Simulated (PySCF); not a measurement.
Gas-phase reaction: N₂ + Si₂H₆ ⇌ 2 H₂SiNH

Method: PySCF energies plus ideal-gas RRHO corrections (1 bar). † marks an energy on the PBE0/def2-TZVP geometry and frequencies. CCSD(T) freezes the core. All species are closed-shell singlets. H₂SiNH: computed as isolated molecules; such fragments, hydroxides, amides, oligomers or adducts are transient or little studied in the gas. CCSD(T) isn't extrapolated to the basis-set limit.

```tsv
level	ΔH°(298 K), kJ
BLYP/def2-TZVP†	(withheld)
CCSD(T)/def2-TZVPP†	(withheld)
M06-2X/def2-TZVP†	(withheld)
PBE0/def2-QZVP†	252
LDA/def2-TZVP†	204
ωB97X-V/def2-TZVP†	289
```

### Question
What belongs in the gaps?

### Answer

- BLYP/def2-TZVP†, ΔH°(298 K), kJ: 232
- CCSD(T)/def2-TZVPP†, ΔH°(298 K), kJ: 272
- M06-2X/def2-TZVP†, ΔH°(298 K), kJ: 262
